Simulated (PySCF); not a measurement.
Computed with M06-2X/def2-TZVP // B3LYP-D3(BJ)/def2-TZVP (PySCF). Isolated molecules, 0 K electronic values unless said otherwise. One relaxed conformer stands for a flexible species; it need not be the lowest. Excitations are Tamm–Dancoff values on a coarser integration grid. The basis has no diffuse functions, so Rydberg states are missing or too high.

Reference species (SMILES): `NC=C=O` (neutral, multiplicity 1).

* **S1–T1 gap (TDA)**: 0.28 eV
* **T1 excitation (TDA)**: 3.08 eV

Changed species: `[H]/N=C1\CO1`.

Problem. What does the change do to the S1–T1 gap (TDA) and T1 excitation (TDA)?

Solution. the S1–T1 gap (TDA) rises by 0.33 eV, to 0.61 eV; the T1 excitation (TDA) rises by 2.58 eV, to 5.66 eV.
